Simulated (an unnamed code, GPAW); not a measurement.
# Ta2NO2 MXene monolayer in an electric field, part 2 of 2

Wanted: the out-of-plane polarisability of Ta2NO2 MXene monolayer.

GPAW 26.7.0 and the unnamed code; unnamed-code plane waves; layer without images along its normal, relaxation of atoms and in-plane cell (the session's first sound run).

So far. Step 2 (Relaxation): The relaxation lowered the energy of the cell by 0.438 eV.

## Step 3: Plane waves, PBE

The work function is the vacuum plateau of the electrostatic potential less the Fermi level; a dipole layer lets the two faces have plateaus of their own.

This step: GPAW, PAW setups; slab in vacuum (GPAW 26.7.0).

The cell differs from the one that the last finished run ended in (c 33.643 → 18.547 Å).

run.py reads:

```python
import json
import numpy as np
from ase import Atoms
from gpaw import GPAW, PW

slab = Atoms(
    ['O', 'Ta', 'N', 'Ta', 'O'],
    positions=[
        [0.00000, 1.81032, 7.00000],
        [1.56778, 0.90516, 8.08179],
        [0.00000, 0.00000, 9.27331],
        [0.00000, 1.81032, 10.46484],
        [1.56778, 0.90516, 11.54662]],
    cell=[[3.13557, -0.0, -0.0], [-1.56778, 2.71548, -0.0], [-0.0, -0.0, 18.5466]],
    pbc=[True, True, False],
    magmoms=[0.0, 1.0, 0.0, 1.0, 0.0])

slab.calc = GPAW(mode=PW(500), xc='PBE', kpts={'size': (12, 12, 1), 'gamma': True},
                 occupations={'name': 'fermi-dirac', 'width': 0.05}, nbands='140%',
                 convergence={'density': 1e-05}, maxiter=200,
                 poissonsolver={'dipolelayer': 'xy'},
                 symmetry={'tolerance': 1e-3}, txt='slab.txt')
result = {}
energy = slab.get_potential_energy()
fermi = slab.calc.get_fermi_level()
v = slab.calc.get_electrostatic_potential().mean((0, 1)) - fermi
n = slab.calc.get_pseudo_density().mean((0, 1))
L = slab.cell[2, 2]
z = np.arange(len(v)) * L / len(v)
low, high = slab.positions[:, 2].min(), slab.positions[:, 2].max()
below, above = np.interp([low - 4.8, high + 4.8], z, v)
slopes = [np.interp(x, z, np.gradient(v, z)) for x in (low - 4.8, high + 4.8)]
eps = np.array([[slab.calc.get_eigenvalues(k, s) for k in range(len(slab.calc.get_ibz_k_points()))]
                for s in range(slab.calc.get_number_of_spins())]) - fermi
top, bottom = eps[eps < 0].max(), eps[eps > 0].min()
dipole = slab.get_dipole_moment()[2]
print(f'energy {energy:.4f} eV, Fermi level {fermi:.4f} eV, dipole {dipole:.5f} e A')
print(f'potential 4.8 A off the faces, from the Fermi level: lower {below:.4f} eV, upper {above:.4f} eV')
print(f'slope of the potential there: lower {slopes[0]:.5f}, upper {slopes[1]:.5f} eV/A')
print(f'nearest levels on the mesh: {top:.4f} and {bottom:.4f} eV')
print('magnetic moment', round(slab.get_magnetic_moment(), 3))
result.update(energy=energy, fermi=fermi, dipole=dipole, below=below, above=above, slopes=slopes, edges=[top, bottom],
              z=z.tolist(), v=v.tolist(), n=n.tolist(), positions=slab.positions.tolist(),
              forces=slab.get_forces(apply_constraint=False).tolist(), moments=slab.get_magnetic_moments().tolist())
json.dump(result, open('result.json', 'w'))
```

The run is started by

```
> OMP_NUM_THREADS=1 OPENBLAS_NUM_THREADS=1 python run.py
```

Log:

```text
energy -46.2013 eV, Fermi level 0.7923 eV, dipole 0.00037 e A
potential 4.8 A off the faces, from the Fermi level: lower 5.2458 eV, upper 5.2378 eV
slope of the potential there: lower 0.00022, upper -0.00022 eV/A
nearest levels on the mesh: -0.0090 and 0.0255 eV
magnetic moment 0.0
```

This step gave:

```yaml
dipole_along_the_normal: 3.73e-4 e·Å
levels_nearest_the_fermi_level_on_the_mesh: -0.008990, 0.02546 eV from the Fermi level
upper_work_function: 5.238 eV
lower_work_function: 5.246 eV
sum_of_the_site_moments: 0 μB
```

Electrostatic potential energy of an electron (without an applied field's), less the Fermi level, planar mean against z:

z (Å), electrostatic potential energy of an electron (without an applied field's), less the Fermi level, planar mean (eV) and a bar from the least value:
```
      0.0        5.2 ##############################
      0.5        5.2 ##############################
      1.0        5.2 ##############################
      1.5        5.2 ##############################
      2.0        5.2 ##############################
      2.5        5.2 ##############################
      3.0        5.2 ##############################
      3.5        5.2 ##############################
      4.0        5.2 ##############################
      4.5        5.2 ##############################
      5.0        5.2 ##############################
      5.5        5.1 ##############################
      6.0        4.6 #############################
      6.5        0.9 ##########################
      7.0      -12.1 #############
      7.5      -13.4 ############
      8.0      -24.9 
      8.5      -17.4 ########
      9.0      -11.8 #############
      9.5      -12.5 #############
     10.0      -16.1 #########
     10.5      -25.2 
     11.0      -14.3 ###########
     11.5      -12.6 ############
     12.0        0.0 #########################
     12.5        4.4 #############################
     13.0        5.1 ##############################
     13.5        5.2 ##############################
     14.0        5.2 ##############################
     14.5        5.2 ##############################
     15.0        5.2 ##############################
     15.5        5.2 ##############################
     16.0        5.2 ##############################
     16.5        5.2 ##############################
     17.0        5.2 ##############################
     17.5        5.2 ##############################
     18.0        5.2 ##############################
```

The pseudo valence density, planar mean oscillates, so the rows of the table below give means over windows of 1.16 Å about each position, cut where the curve ends. Its maxima inside the range that stand out by 2 % of the span (Å: e/Å³): 7.0: 0.897, 8.1: 1.38, 9.3: 0.784, 10.4: 1.38, 11.6: 0.897. Its minima: 7.5: 0.778, 8.7: 0.681, 9.9: 0.681, 11.0: 0.778.

Table of pseudo valence density, planar mean by z; means over each step:

z (Å), pseudo valence density, planar mean (e/Å³) and a bar:
```
     4.06       0.00 
     5.22       0.01 
     6.38       0.33 ##########
     7.54       0.98 ##############################
     8.70       0.87 ###########################
     9.86       0.88 ###########################
    11.02       0.97 ##############################
    12.18       0.32 ##########
    13.34       0.01 
    14.50       0.00
```

Force by atom:

```csv
atom,x (eV/Å),y (eV/Å),z (eV/Å),size
O1,0.000,0.000,-0.113,0.113
Ta2,0.000,0.000,-0.040,0.040
N3,0.000,0.000,0.000,0.000
Ta4,0.000,0.000,0.040,0.040
O5,0.000,0.000,0.113,0.113
```

The potential is flat to 2.2e-4 eV/Å where it is read, so the vacuum is wide enough. The geometry is the other program's minimum; here the largest force on a free atom is 0.11 eV/Å.

## Step 4: Field on

A uniform field along the normal polarises the slab; the atoms stay fixed, so this is the electronic response alone.

Changes to run.py since step 3:

```diff
@@ -4,2 +4,3 @@
 from gpaw import GPAW, PW
+from gpaw.external import ConstantElectricField
 
@@ -21,2 +22,3 @@
                  poissonsolver={'dipolelayer': 'xy'},
+                 external=ConstantElectricField(-0.2, [0, 0, 1]),
                  symmetry={'tolerance': 1e-3}, txt='slab.txt')
```

Log:

```text
energy -46.2065 eV, Fermi level 0.7914 eV, dipole -0.05193 e A
potential 4.8 A off the faces, from the Fermi level: lower 4.6914 eV, upper 5.7949 eV
slope of the potential there: lower 0.00023, upper -0.00022 eV/A
nearest levels on the mesh: -0.0090 and 0.0254 eV
magnetic moment 0.0
```

This step gave:

- dipole along the normal: -0.05193 e·Å
- levels nearest the Fermi level on the mesh: -0.008997, 0.02545 eV from the Fermi level
- potential below the slab, the applied field's own ramp left out: 4.691 eV from the Fermi level
- potential above the slab, the applied field's own ramp left out: 5.795 eV from the Fermi level

Table of electrostatic potential energy of an electron (without an applied field's), less the Fermi level, planar mean by z:

```csv
z (Å),"electrostatic potential energy of an electron (without an applied field's), less the Fermi level, planar mean (eV)"
0.0,5.24
0.5,4.69
1.0,4.69
1.5,4.69
2.0,4.69
2.5,4.69
3.0,4.69
3.5,4.69
4.0,4.69
4.5,4.69
5.0,4.67
5.5,4.58
6.0,4.03
6.5,0.369
7.0,-12.5
7.5,-13.8
8.0,-25.2
8.5,-17.5
9.0,-11.8
9.5,-12.5
10.0,-16.0
10.5,-25.0
11.0,-14.0
11.5,-12.2
12.0,0.532
12.5,4.96
13.0,5.65
13.5,5.77
14.0,5.79
14.5,5.79
15.0,5.79
15.5,5.79
16.0,5.79
16.5,5.80
17.0,5.80
17.5,5.80
18.0,5.80
```

Force by atom:

```csv
atom,x (eV/Å),y (eV/Å),z (eV/Å),size
O1,0.000,0.000,-0.043,0.043
Ta2,0.000,0.000,-0.112,0.112
N3,0.000,0.000,0.004,0.004
Ta4,0.000,0.000,-0.032,0.032
O5,0.000,0.000,0.184,0.184
```

The dipole is now -0.0519 e Å, against 3.7e-4 in the run without a field.

## Step 5: In a field

Changes to run.py since step 4:

```diff
@@ -22,3 +22,3 @@
                  poissonsolver={'dipolelayer': 'xy'},
-                 external=ConstantElectricField(-0.2, [0, 0, 1]),
+                 external=ConstantElectricField(-0.1, [0, 0, 1]),
                  symmetry={'tolerance': 1e-3}, txt='slab.txt')
```

Log:

```text
energy -46.2026 eV, Fermi level 0.7921 eV, dipole -0.02596 e A
potential 4.8 A off the faces, from the Fermi level: lower 4.9662 eV, upper 5.5180 eV
slope of the potential there: lower 0.00023, upper -0.00022 eV/A
nearest levels on the mesh: -0.0090 and 0.0254 eV
magnetic moment 0.0
```

This step gave:

```
dipole along the normal                                         : -0.02596 e·Å
levels nearest the Fermi level on the mesh                      : -0.008985, 0.02545 eV from the Fermi level
potential below the slab, the applied field's own ramp left out : 4.966 eV from the Fermi level
potential above the slab, the applied field's own ramp left out : 5.518 eV from the Fermi level
```

The electrostatic potential energy of an electron (without an applied field's), less the Fermi level, planar mean by z:

```csv
z (Å),"electrostatic potential energy of an electron (without an applied field's), less the Fermi level, planar mean (eV)"
0,5.24
1,4.97
2,4.97
3,4.97
4,4.96
5,4.94
6,4.30
7,-12.3
8,-25.0
9,-11.8
10,-16.1
11,-14.2
12,0.288
13,5.38
14,5.51
15,5.52
16,5.52
17,5.52
18,5.52
```

Force by atom:

```csv
atom,x (eV/Å),y (eV/Å),z (eV/Å),size
O1,0.000,0.000,-0.077,0.077
Ta2,0.000,0.000,-0.076,0.076
N3,0.000,0.000,0.002,0.002
Ta4,0.000,0.000,0.004,0.004
O5,0.000,0.000,0.148,0.148
```

The dipole is now -0.0260 e Å, against 3.7e-4 in the run without a field.

## Step 6: In a field

Changes to run.py since step 5:

```diff
@@ -22,3 +22,3 @@
                  poissonsolver={'dipolelayer': 'xy'},
-                 external=ConstantElectricField(-0.1, [0, 0, 1]),
+                 external=ConstantElectricField(-0.05, [0, 0, 1]),
                  symmetry={'tolerance': 1e-3}, txt='slab.txt')
```

Log:

```text
energy -46.2016 eV, Fermi level 0.7922 eV, dipole -0.01298 e A
potential 4.8 A off the faces, from the Fermi level: lower 5.1039 eV, upper 5.3798 eV
slope of the potential there: lower 0.00023, upper -0.00022 eV/A
nearest levels on the mesh: -0.0090 and 0.0254 eV
magnetic moment 0.0
```

## Step 7: Field on

Changes to run.py since step 6:

```diff
@@ -22,3 +22,3 @@
                  poissonsolver={'dipolelayer': 'xy'},
-                 external=ConstantElectricField(-0.05, [0, 0, 1]),
+                 external=ConstantElectricField(0.05, [0, 0, 1]),
                  symmetry={'tolerance': 1e-3}, txt='slab.txt')
```

Log:

```text
energy -46.2016 eV, Fermi level 0.7922 eV, dipole 0.01299 e A
potential 4.8 A off the faces, from the Fermi level: lower 5.3798 eV, upper 5.1038 eV
slope of the potential there: lower 0.00022, upper -0.00023 eV/A
nearest levels on the mesh: -0.0090 and 0.0254 eV
magnetic moment 0.0
```

## Step 8: In a field

Changes to run.py since step 7:

```diff
@@ -22,3 +22,3 @@
                  poissonsolver={'dipolelayer': 'xy'},
-                 external=ConstantElectricField(0.05, [0, 0, 1]),
+                 external=ConstantElectricField(0.1, [0, 0, 1]),
                  symmetry={'tolerance': 1e-3}, txt='slab.txt')
```

Log:

```text
energy -46.2026 eV, Fermi level 0.7921 eV, dipole 0.02597 e A
potential 4.8 A off the faces, from the Fermi level: lower 5.5180 eV, upper 4.9662 eV
slope of the potential there: lower 0.00022, upper -0.00023 eV/A
nearest levels on the mesh: -0.0090 and 0.0254 eV
magnetic moment 0.0
```

The dipole is now 0.0260 e Å, against 3.7e-4 in the run without a field.

## Step 9: In a field

Changes to run.py since step 8:

```diff
@@ -22,3 +22,3 @@
                  poissonsolver={'dipolelayer': 'xy'},
-                 external=ConstantElectricField(0.1, [0, 0, 1]),
+                 external=ConstantElectricField(0.2, [0, 0, 1]),
                  symmetry={'tolerance': 1e-3}, txt='slab.txt')
```

Log:

```text
energy -46.2065 eV, Fermi level 0.7914 eV, dipole 0.05193 e A
potential 4.8 A off the faces, from the Fermi level: lower 5.7950 eV, upper 4.6913 eV
slope of the potential there: lower 0.00022, upper -0.00023 eV/A
nearest levels on the mesh: -0.0090 and 0.0254 eV
magnetic moment 0.0
```

Table of electrostatic potential energy of an electron (without an applied field's), less the Fermi level, planar mean by z:

```csv
z (Å),"electrostatic potential energy of an electron (without an applied field's), less the Fermi level, planar mean (eV)"
0,5.24
1,5.80
2,5.80
3,5.79
4,5.79
5,5.77
6,5.09
7,-11.6
8,-24.7
9,-11.7
10,-16.3
11,-14.7
12,-0.442
13,4.56
14,4.68
15,4.69
16,4.69
17,4.69
18,4.69
```

The dipole is now 0.0519 e Å, against 3.7e-4 in the run without a field.

## Step 10: Field on

Changes to run.py since step 9:

```diff
@@ -22,3 +22,3 @@
                  poissonsolver={'dipolelayer': 'xy'},
-                 external=ConstantElectricField(0.2, [0, 0, 1]),
+                 external=ConstantElectricField(0.3, [0, 0, 1]),
                  symmetry={'tolerance': 1e-3}, txt='slab.txt')
```

Log:

```text
energy -46.2130 eV, Fermi level 0.7902 eV, dipole 0.07791 e A
potential 4.8 A off the faces, from the Fermi level: lower 6.0728 eV, upper 4.4171 eV
slope of the potential there: lower 0.00021, upper -0.00023 eV/A
nearest levels on the mesh: -0.0090 and 0.0254 eV
magnetic moment 0.0
```

The dipole is now 0.0779 e Å, against 3.7e-4 in the run without a field.

## Step 11: The series

The members are put on one axis.

This step: induced dipole against applied field (GPAW 26.7.0).

Table of dipole along the normal by field:

```csv
field (V/Å),dipole along the normal (e·Å)
-0.200,-0.0519
-0.100,-0.0260
-0.050,-0.0130
0.000,3.7e-4
0.050,0.0130
0.100,0.0260
0.200,0.0519
0.300,0.0779
```

## Step 12: Outcome

```yaml
work_function_upper_and_lower_face: 5.238 and 5.246 eV
dipole_along_the_normal: 3.7e-4 e Å
induced_dipole_per_field: 0.260 e Å per V/Å
out_of_plane_polarisability_per_area_alpha_eps_0_a: 5.52 Å
```

In words: The field induces 0.260 e Å per V/Å, a polarisable thickness α/(ε0 A) of 5.52 Å beside 4.55 Å between the outermost nuclei. A perfect conductor would give the distance between its two image planes; a dielectric of thickness t gives t(1 - 1/ε). The induced dipole is linear in the field over this range. The small printed dipole stands for a step of -7.9 meV from the lower to the upper face, and the probes find -8.0 meV; values this small are near the numerical noise of both. One magnetic start was tried; another order may lie lower. The layer's cell and atoms come from the relaxation; spin-orbit coupling and temperature are left out.

[Logs are printed without paths, hosts, clocks, repeated set-up lines and the standing remarks that a program may print on its own settings, such as how far it seeks lower states.]

[Hosts, paths, dates, database ids (printed as entryN), source tags and the programs' standing remarks are cut or masked in the printed files.]
